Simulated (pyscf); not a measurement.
# Four-centre exchange: disiloxane (H₃Si–O–SiH₃) + methanol (H₃C–OH) → H₃C–O–SiH₃ + silanol (HO–SiH₃)

Gas phase, singlet surface, charge 0. Bonds broken: Si1–O2, O11–H15. Bonds formed: Si1–O11, O2–H15. PySCF, gas phase, ωB97X-D3(BJ)/def2-SVP geometries.

Transition state (Å):

```xyz
15

Si    -1.6097     1.0781    -0.0594
O     -0.4046    -0.4763    -0.0805
Si    -0.1146    -1.5883    -1.2754
H     -1.3948     1.2574    -1.5293
H     -2.7470     0.2104     0.3475
H     -2.1379     2.4579     0.2981
H      0.6450    -2.7414    -0.7121
H     -1.4140    -2.0729    -1.8258
H      0.6840    -0.9996    -2.3941
C      0.4949     2.5376     1.3636
O     -0.2073     1.3324     1.1163
H      1.2650     2.7103     0.5940
H      0.9670     2.4838     2.3555
H     -0.2274     3.3672     1.3464
H      0.1793     0.3605     0.7036
```

One imaginary mode, 834i cm⁻¹; descent along it reached the two sides named, in the forms told below.

| bond | change | reactant side (Å) | saddle | product side |
|---|---|---|---|---|
| Si1–O2 | breaks | 1.683 | 1.967 | 3.6 |
| O11–H15 | breaks | 0.967 | 1.125 | 1.842 |
| Si1–O11 | forms | 2.9 | 1.848 | 1.683 |
| O2–H15 | forms | 1.999 | 1.287 | 0.974 |

Electronic energies relative to the separated reactants (kcal/mol):

```
level                   barrier  reaction energy  reverse barrier
----------------------  -------  ---------------  ---------------
ωB97X-D3(BJ)/def2-TZVP     23.4             +4.4             19.1
PBE/def2-TZVP              20.6             +3.0             17.6
r²SCAN/def2-TZVP           21.4             +3.5             17.9
B3LYP-D3(BJ)/def2-TZVP     23.6             +4.0             19.6
PBE0-D3(BJ)/def2-TZVP      21.3             +3.8             17.5
M06-2X/def2-TZVP           23.0             +3.9             19.1
ωB97M-D3(BJ)/def2-TZVP     23.4             +3.7             19.7
HF/def2-TZVP               42.7             +5.3             37.4
```

With ωB97M-D3(BJ)/def2-TZVP energies and thermal terms (ideal gas, 1 atm, RRHO with modes under 100 cm⁻¹ raised to 100, one conformer, R ln 2 for chiral ones without a mode under 150 cm⁻¹), in kcal/mol:

```
T (K)   ΔH‡   ΔG‡    ΔH    ΔG
-----  ----  ----  ----  ----
298    21.9  34.2  +3.1  +3.2
600    22.3  46.4  +3.2  +3.3
900    23.0  58.4  +3.4  +3.2
1200   23.8  70.1  +3.4  +3.2
```

On the reactant side the descent ends in a complex (not fully relaxed), 4.5 kcal/mol under the separated species and 28.0 kcal/mol under the saddle at ωB97X-D3(BJ)/def2-TZVP. On the product side the descent ends in a complex (not fully relaxed), 6.7 kcal/mol under the separated species and 25.8 kcal/mol under the saddle at ωB97X-D3(BJ)/def2-TZVP. H₃C–O–SiH₃ lies 23.7 kcal/mol over its isomer H₃C–SiH₂–OH (electronic energy, ωB97M-D3(BJ)/def2-TZVP). This is the saddle that the search found; another between the same sides may lie lower.
